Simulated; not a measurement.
DFT, PBE, plane waves, the program's default PAW files: NaCr(SiO3)2 (from the phase in space group 15, mp-19367) (O12Na2Si4Cr2), 20 atoms, spin-polarised from a ferromagnetic start (4 μB on Cr). Basis and mesh were picked for this test and aren't claimed converged.

```json
{
 "cell": "6.47, 6.47, 5.28 Å; 103.1, 103.1, 84.5°",
 "task": "single point",
 "k mesh": "4×4×4",
 "hamiltonian.xc": "pbe",
 "kind_of_files": "paw",
 "scf.occupations.method": "fermi_dirac",
 "scf.occupations.width": "0.05 eV",
 "output.forces": "true",
 "magnetization.spin_polarized": "true",
 "binding of workers (--pin)": "off",
 "k-point pools (--kpoint-pools)": "1",
 "memory maximum (--max-ram)": "8GiB",
 "accuracy": "medium (default)",
 "basis.precision": "auto (default)",
 "basis.xc_grid": "2 (default)",
 "scf.eigensolver.kind": "auto (default)",
 "scf.convergence.dr2_threshold": "1e-07 (default)",
 "scf.lower_state_search": "light (default)",
 "k-points after symmetry (for each spin)": "24",
 "bands_at_the_start": "91",
 "electrons": "134",
 "plane waves at Γ": "4103",
 "cutoff (eV)": "420",
 "FFT grid": "45×45×36",
 "symmetry_operations": "4"
}
```

Settings of this run: scf.mixing.algorithm = anderson, scf.mixing.preconditioner = auto, scf.mixing.ndim = 1, scf.algorithm = auto; 4 threads.

| iteration | dr2 (eV) | Hψ |
|---|---|---|
| 1 | 2.23e1 | 17450 |
| 2 | 8.13e0 | 8490 |
| 3 | 3.62e0 | 7574 |
| 4 | 1.84e0 | 5410 |
| 5 | 1.01e0 | 4787 |
| 6 | 5.86e-1 | 4756 |
| 7 | 3.48e-1 | 4804 |
| 8 | 2.11e-1 | 5126 |
| 9 | 1.30e-1 | 4802 |
| 10 | 8.05e-2 | 4478 |
| 11 | 5.04e-2 | 4396 |
| 12 | 3.18e-2 | 4368 |
| 13 | 2.01e-2 | 4397 |
| 14 | 1.28e-2 | 4396 |
| … | … | … |
| 22 | 4.02e-4 | 4368 |
| 23 | 2.65e-4 | 4368 |
| 24 | 1.74e-4 | 4368 |
| 25 | 1.15e-4 | 4368 |
| 26 | 7.59e-5 | 4368 |
| 27 | 5.04e-5 | 4369 |
| 28 | 3.34e-5 | 4368 |
| 29 | 2.22e-5 | 4368 |
| … | … | … |
| 36 | 1.29e-6 | 4368 |
| 37 | 8.58e-7 | 4368 |
| 38 | 5.73e-7 | 4368 |
| 39 | 3.83e-7 | 4368 |
| 40 | 2.56e-7 | 4368 |
| 41 | 1.71e-7 | 4368 |
| 42 | 1.14e-7 | 4368 |
| 43 | 7.67e-8 | 7680 |

It converged after 43 SCF iterations (all cycles of the run, searches included).

Task: The cycle is slow. Which setting should be changed?

Result: One answer among several that fit: scf.mixing.ndim = not set (14 SCF iterations (all cycles of the run, searches included)) or scf.mixing.ndim = 16 (14 SCF iterations (all cycles of the run, searches included)) or scf.mixing.ndim = 4 (15 SCF iterations (all cycles of the run, searches included)), all else kept. With more settings changed, the fewest of all runs of this system: scf.mixing.algorithm = broyden, scf.mixing.preconditioner = kerker, scf.mixing.ndim = not set, scf.mixing.q_tf = 0.5 1/Å (11). The first change moves the result by: energy under 0.001 meV/atom, forces (largest component) 0.068 meV/Å, magnetization under 0.001 μB/atom, absolute magnetization under 0.001 μB/atom. Counts are of single runs.

Keys are those of the program.
